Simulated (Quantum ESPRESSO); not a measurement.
Field gradients of KBr from PBE PAW (JTH datasets; density from pw.x of a modified build of Quantum ESPRESSO, gradients reconstructed from it by a script). The input of pw.x:

```
&CONTROL
  calculation = 'scf'
  prefix = 'x'
  pseudo_dir = './pseudo'
  outdir = './out'
  tprnfor = .true.
/
&SYSTEM
  ibrav = 0
  nat = 2
  ntyp = 2
  ecutwfc = 40
  ecutrho = 160
  occupations = 'fixed'
  nbnd = 12
/
&ELECTRONS
  conv_thr = 1e-11
/
ATOMIC_SPECIES
K 39.098 K.GGA_PBE-JTH.UPF
Br 79.904 Br.GGA_PBE-JTH.UPF
CELL_PARAMETERS angstrom
    4.003065000000     0.000000000000     0.000000000000
    0.000000000000     4.003065000000     0.000000000000
    0.000000000000     0.000000000000     4.124370000000
ATOMIC_POSITIONS crystal
K      0.000000000000     0.000000000000     0.000000000000
Br     0.500000000000     0.500000000000     0.500000000000
K_POINTS automatic
6 6 6 0 0 0
```
The cell was made here from a computed Materials Project entry: strained by +2 % along the cube axis and by -1 % across it, atoms relaxed (PBE without dispersion, pw.x of Quantum ESPRESSO, symmetry kept). The parent is KBr in Pm-3m; whether this form has been observed was not checked. Stability against distortions was not tested.

Vzz is the sum of three terms, each taken along its main axis: the smooth valence density, the ions (nucleus and frozen core) with the augmentation charges of all other spheres, and the all-electron minus smooth density in the atom's own sphere. The split hangs on the datasets.  Cores are frozen. Against all-electron runs on small test molecules, this scheme's |Vzz| missed by +10 % on K, −5 % on Br.

```csv
site,smooth valence density,ions and other spheres,own sphere,Vzz (a.u.)
K (atom 1),-0.001,-0.001,?,?
Br (atom 2),0.004,0.000,?,?
```

Question: Some entries are withheld; supply them.

Answer: 
- K (atom 1), own sphere: -0.027
- K (atom 1), Vzz (a.u.): -0.029
- Br (atom 2), own sphere: 0.160
- Br (atom 2), Vzz (a.u.): 0.164
